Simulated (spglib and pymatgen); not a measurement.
# HoMnO₃: one structure

Space group P6₃cm (No. 185); a = b = 6.107 Å, c = 11.408 Å, α = β = 90.00°, γ = 120.00°

```csv
atom,site,symmetry,x,y,z
Ho,4b,3..,0.3333,0.6667,0.2300
Ho,2a,3.m,0.0000,0.0000,0.2751
Mn,6c,..m,0.3336,0.3336,0.4993
O,4b,3..,0.3333,0.6667,0.0186
O,2a,3.m,0.0000,0.0000,0.4762
O,6c,..m,0.3600,0.3600,0.3358
O,6c,..m,0.3061,0.3061,0.6631
```

Primitive lattice vectors (Å):
```
 6.1073   0.0000   0.0000
-3.0537   5.2891   0.0000
 0.0000   0.0000  11.4080
```

Question: Give the reciprocal lattice vectors (with 2π) and the volume of the Brillouin zone.

Answer: rows in 1/Å:
```
1.0288  0.5940  0.0000
0.0000  1.1879  0.0000
0.0000  0.0000  0.5508
```

Zone volume 0.6731 Å⁻³.

Question: How many irreducible k-points remain of a Γ-centred 8×8×4 mesh, with time reversal?

Answer: 30 of 256.

Question: Which high-symmetry points and path would a band plot use?

Answer: One answer among several that fit: the path of Hinuma et al. (seekpath, lattice type hP2): Γ–M, M–K, K–Γ, Γ–A, A–L, L–H, H–A, L–M, H–K.

```json
[
 {"point": "Γ", "k1": "0.0000", "k2": "0.0000", "k3": "0.0000"},
 {"point": "M", "k1": "0.5000", "k2": "0.0000", "k3": "0.0000"},
 {"point": "K", "k1": "0.3333", "k2": "0.3333", "k3": "0.0000"},
 {"point": "A", "k1": "0.0000", "k2": "0.0000", "k3": "0.5000"},
 {"point": "L", "k1": "0.5000", "k2": "0.0000", "k3": "0.5000"},
 {"point": "H", "k1": "0.3333", "k2": "0.3333", "k3": "0.5000"}
]
```

Structure: Materials Project mp-19056, relaxed with DFT. Worked out with spglib and pymatgen to 0.01 Å.
